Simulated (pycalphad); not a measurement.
Source of the numbers: pycalphad with the COST 507 light-alloy database (1999); pressure 1 atm. The database dates from 1999; later assessments differ in places, in temperatures and in the compounds included. Kinetics are ignored, which matters at the lower temperatures.

Molar enthalpy of Ce-0.04631Al (wt.%) in equilibrium (SER reference):

```json
[
 {"T (°C)": "927", "H (kJ/mol)": "38.22", "phases": "LIQUID"},
 {"T (°C)": "887", "H (kJ/mol)": "36.71", "phases": "LIQUID"},
 {"T (°C)": "847", "H (kJ/mol)": "35.20", "phases": "LIQUID"},
 {"T (°C)": "807", "H (kJ/mol)": "33.69", "phases": "LIQUID"},
 {"T (°C)": "767", "H (kJ/mol)": "27.42", "phases": "BCC_A2 + LIQUID"},
 {"T (°C)": "727", "H (kJ/mol)": "22.70", "phases": "FCC_A1 + LIQUID"},
 {"T (°C)": "687", "H (kJ/mol)": "21.00", "phases": "FCC_A1 + LIQUID"},
 {"T (°C)": "647", "H (kJ/mol)": "19.46", "phases": "FCC_A1 + LIQUID"},
 {"T (°C)": "607", "H (kJ/mol)": "17.99", "phases": "FCC_A1 + LIQUID"},
 {"T (°C)": "567", "H (kJ/mol)": "16.46", "phases": "FCC_A1 + AL_CEND3H"},
 {"T (°C)": "527", "H (kJ/mol)": "15.07", "phases": "FCC_A1 + AL_CEND3H"},
 {"T (°C)": "487", "H (kJ/mol)": "13.71", "phases": "FCC_A1 + AL_CEND3H"},
 {"T (°C)": "447", "H (kJ/mol)": "12.38", "phases": "FCC_A1 + AL_CEND3H"},
 {"T (°C)": "407", "H (kJ/mol)": "11.07", "phases": "FCC_A1 + AL_CEND3H"},
 {"T (°C)": "367", "H (kJ/mol)": "9.78", "phases": "FCC_A1 + AL_CEND3H"},
 {"T (°C)": "327", "H (kJ/mol)": "8.52", "phases": "FCC_A1 + AL_CEND3H"},
 {"T (°C)": "287", "H (kJ/mol)": "7.28", "phases": "FCC_A1 + AL_CEND3H"},
 {"T (°C)": "247", "H (kJ/mol)": "6.06", "phases": "FCC_A1 + AL_CEND3L"},
 {"T (°C)": "207", "H (kJ/mol)": "4.87", "phases": "FCC_A1 + AL_CEND3L"},
 {"T (°C)": "167", "H (kJ/mol)": "3.71", "phases": "FCC_A1 + AL_CEND3L"},
 {"T (°C)": "127", "H (kJ/mol)": "2.57", "phases": "FCC_A1 + AL_CEND3L"}
]
```

Cooling from 807 °C to 567 °C, across the freezing range, releases 17.2 kJ/mol, or 123 J/g. The slope is 38 J/(mol K) in the liquid and 35 J/(mol K) just below the solidus, where it includes any heat of precipitation. Liquidus 795 °C, solidus 584 °C. Changes were sought between steps of 40 K, so a narrower field can be missed.

Database names, with the compositions (at.%) that they take in these runs: AL_CEND3H: Ce 75 Al 25; AL_CEND3L: Ce 75 Al 25. FCC_A1 is fcc; BCC_A2 is bcc.
